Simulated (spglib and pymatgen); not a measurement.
# ErAl$_{4}$Ni in Cmcm

Space group Cmcm (No. 63); a = 4.028 Å, b = 15.220 Å, c = 6.546 Å, α = 90.00°, β = 90.00°, γ = 90.00°

```json
[
 {"atom": "Er", "site": "4c", "symmetry": "m2m", "x": "0.0000", "y": "0.1189", "z": "0.2500"},
 {"atom": "Al", "site": "4b", "symmetry": "2/m..", "x": "0.0000", "y": "0.5000", "z": "0.0000"},
 {"atom": "Al", "site": "4c", "symmetry": "m2m", "x": "0.0000", "y": "0.0759", "z": "0.7500"},
 {"atom": "Al", "site": "8f", "symmetry": "m..", "x": "0.0000", "y": "0.3115", "z": "0.0529"},
 {"atom": "Ni", "site": "4c", "symmetry": "m2m", "x": "0.0000", "y": "0.2264", "z": "0.7500"}
]
```

Question: Expand the sites to the full conventional cell.

Answer: 24 atoms, in fractional coordinates:

```csv
atom,x,y,z
Er,0.0000,0.1189,0.2500
Er,0.0000,0.8811,0.7500
Er,0.5000,0.3811,0.7500
Er,0.5000,0.6189,0.2500
Al,0.0000,0.5000,0.0000
Al,0.0000,0.5000,0.5000
Al,0.5000,0.0000,0.0000
Al,0.5000,0.0000,0.5000
Al,0.0000,0.0759,0.7500
Al,0.0000,0.9241,0.2500
Al,0.5000,0.4241,0.2500
Al,0.5000,0.5759,0.7500
Al,0.0000,0.3115,0.0529
Al,0.0000,0.3115,0.4471
Al,0.0000,0.6885,0.5529
Al,0.0000,0.6885,0.9471
Al,0.5000,0.1885,0.5529
Al,0.5000,0.1885,0.9471
Al,0.5000,0.8115,0.0529
Al,0.5000,0.8115,0.4471
Ni,0.0000,0.2264,0.7500
Ni,0.0000,0.7736,0.2500
Ni,0.5000,0.2736,0.2500
Ni,0.5000,0.7264,0.7500
```

The structure is the DFT-relaxed one (GGA, GGA+U or r2SCAN) of Materials Project entry mp-31183. (spglib and pymatgen; tolerance 0.01 Å.)
